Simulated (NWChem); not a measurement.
C$_{2}$H$_{6}$O$_{2}$Si; SMILES C[SiH2]OC=O

```xyz
11

C     -0.2997     2.3954     0.0000
Si     0.5181     0.7107     0.0000
O     -0.7983    -0.4021     0.0000
C     -0.5471    -1.7197     0.0000
O      0.5536    -2.2175     0.0000
H      0.4566     3.1896     0.0000
H     -0.9295     2.5296     0.8863
H     -0.9295     2.5296    -0.8863
H      1.3362     0.5005    -1.2186
H      1.3362     0.5005     1.2186
H     -1.4846    -2.2966     0.0000
```
Atoms are numbered in this order, from 1.

Computed with NWChem. Pople sets run with spherical d functions. The geometry was optimised at B3LYP/6-31G* (spherical d). Total energies compare along this basis series because the functional is fixed.

| level | basis functions | energy (Ha) | highest occupied level (eV) | orbital gap (eV) | dipole (D) |
|---|---|---|---|---|---|
| PBE0/STO-3G | 35 | -513.0553 | -4.33 | 8.13 | 1.93 |
| PBE0/3-21G | 61 | -516.6255 | -7.98 | 8.31 | 2.22 |
| PBE0/6-31G* | 86 | -519.4100 | -8.11 | 8.30 | 2.45 |
| PBE0/6-31+G* | 106 | -519.4204 | -8.44 | 8.17 | 2.56 |
| PBE0/6-311G** | 134 | -519.5024 | -8.29 | 8.25 | 2.39 |
| PBE0/6-311++G** | 160 | -519.5080 | -8.47 | 8.11 | 2.50 |
